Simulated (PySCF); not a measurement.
Gas-phase reaction: WO2F2 + WF6 = 2 WOF4

Energies from PySCF (xtb for GFN2), thermal terms from the rigid-rotor harmonic-oscillator model, ideal gas at 1 bar. † marks an energy on the PBE0/def2-TZVP geometry and frequencies; other levels use their own. MP2 freezes the core. All species are closed-shell singlets. W: scalar-relativistic def2 core potential, no spin-orbit coupling. WO2F2: computed as isolated molecules; such fragments, hydroxides, amides, oligomers or adducts are transient or little studied in the gas. MP2 isn't extrapolated to the basis-set limit; its ΔH°(298 K) is -91.2 kJ in def2-SVP and -86.0 kJ in def2-TZVPP. The harmonic model lacks anharmonicity and excited electronic states, which grow with temperature; levels with a mode under 35 cm⁻¹ are left out. Soft modes under 120 cm⁻¹ make the harmonic entropy rough for WOF4. Warning, point group unlike the PBE0 one: WO2F2 (GFN2-xTB).

ΔH° and ΔS° at 298 K: BLYP/def2-TZVP† -59 kJ, 8 J/K; GFN2-xTB -29 kJ, -7 J/K; MP2/def2-SVP† -91 kJ, 8 J/K; PBE/def2-SVP -64 kJ, 7 J/K.

**Question.** With the heat capacities included, give log10 K (1 bar) at 600, 1200, 1400, 2000, 2500 K from BLYP/def2-TZVP†, GFN2-xTB, MP2/def2-SVP†, PBE/def2-SVP.

**Answer.** 
| T (K) | BLYP/def2-TZVP† | GFN2-xTB | MP2/def2-SVP† | PBE/def2-SVP |
|---|---|---|---|---|
| 600 | 5.6 | 2.1 | 8.4 | 5.9 |
| 1200 | 3.0 | 0.8 | 4.4 | 3.1 |
| 1400 | 2.6 | 0.6 | 3.8 | 2.7 |
| 2000 | 2.0 | 0.3 | 2.8 | 2.0 |
| 2500 | 1.7 | 0.2 | 2.3 | 1.7 |
